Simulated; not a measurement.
This singlet lies 1.95 eV below the relaxed triplet at the level frozen-core CCSD(T)/cc-pVTZ // B3LYP-D3(BJ)/def2-TZVP.

Species: CH5GeN, SMILES `[CH3][Ge][NH2]` (lower singlet) (charge 0, multiplicity 1).

Question: Give a relaxed geometry from B3LYP-D3(BJ)/def2-TZVP.

Answer: Several could match; the one computed here: the end point of this relaxation, one of several conformers (outside a Z-matrix the atoms follow the SMILES, hydrogens last).
Z-matrix (Å, degrees):
```
C
H 1 1.0902
H 1 1.0932 2 108.67
H 1 1.0938 2 108.38 3 117.23
Ge 1 2.0198 2 111.48 4 120.77
N 5 1.8327 1 95.27 2 175.74
H 6 1.0084 5 122.17 1 179.57
H 6 1.0106 7 112.26 5 179.85
```
